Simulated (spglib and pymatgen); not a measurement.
Na$_{7}$Fe$_{3}$O$_{8}$: a form to analyse

This cell was written in a non-standard basis with a shifted origin.

```
Na7Fe3O8
1.0
   -2.23114    -3.59467   -10.43710
   -6.43782    -4.23473    10.43710
   -8.10235    -3.59467   -10.43710
Fe Na O
6 14 16
Direct
  0.02470   0.51268   0.22931
  0.06410   0.82148   0.80791
  0.48600   0.97848   0.75041
  0.35640   0.40618   0.09351
  0.73240   0.92798   0.94371
  0.60280   0.35568   0.28681
  0.45510   0.02708   0.03461
  0.65940   0.60418   0.62081
  0.85850   0.21388   0.20251
  0.76830   0.88558   0.67701
  0.21150   0.10768   0.07371
  0.32050   0.44858   0.36021
  0.63370   0.30708   0.00261
  0.01680   0.53348   0.45761
  0.07200   0.80068   0.57961
  0.42940   0.72998   0.41641
  0.43000   0.73428   0.67541
  0.87730   0.22648   0.96351
  0.65880   0.59988   0.36181
  0.23030   0.12028   0.83471
  0.98330   0.44898   0.91591
  0.76240   0.86798   0.03371
  0.10550   0.88518   0.12131
  0.32650   0.91768   0.25911
  0.00370   0.76708   0.97461
  0.66890   0.60248   0.98551
  0.44670   0.35358   0.68571
  0.08510   0.56708   0.06261
  0.94150   0.01278   0.42991
  0.32640   0.46618   0.00351
  0.64210   0.98058   0.35151
  0.41990   0.73168   0.05171
  0.76230   0.41648   0.77811
  0.14730   0.32138   0.60731
  0.76290   0.19778   0.55411
  0.32590   0.13638   0.48311
```

What is the symmetry of this crystal? Give space group, standard cell and sites.

Triclinic, point group -1, Pearson symbol aP36; the primitive cell holds 36 atoms. Sites, in one of the equivalent choices of origin:

Space group P-1 (No. 2); a = 5.8712 Å, b = 8.3143 Å, c = 11.2620 Å, α = 68.45°, β = 78.57°, γ = 70.34°

```csv
atom,site,symmetry,x,y,z
Na,2i,1,0.4957,0.4406,0.2816
Na,2i,1,0.1231,0.7815,0.3362
Na,2i,1,0.3760,0.3600,0.5667
Na,2i,1,0.7240,0.0672,0.4752
Na,2i,1,0.3054,0.8664,0.0450
Na,2i,1,0.2693,0.4532,0.0488
Na,2i,1,0.4607,0.0629,0.2199
Fe,2i,1,0.1860,0.2609,0.8522
Fe,2i,1,0.0432,0.3114,0.3620
Fe,2i,1,0.9437,0.1544,0.1546
O,2i,1,0.0662,0.5307,0.2233
O,2i,1,0.3208,0.2181,0.4457
O,2i,1,0.2160,0.2009,0.0322
O,2i,1,0.0977,0.0646,0.8440
O,2i,1,0.2430,0.6543,0.5373
O,2i,1,0.5089,0.7494,0.2280
O,2i,1,0.6464,0.3135,0.1171
O,2i,1,0.0560,0.1000,0.3153
```

Structure: Materials Project mp-18917, relaxed with DFT. (spglib and pymatgen; tolerance 0.01 Å.)
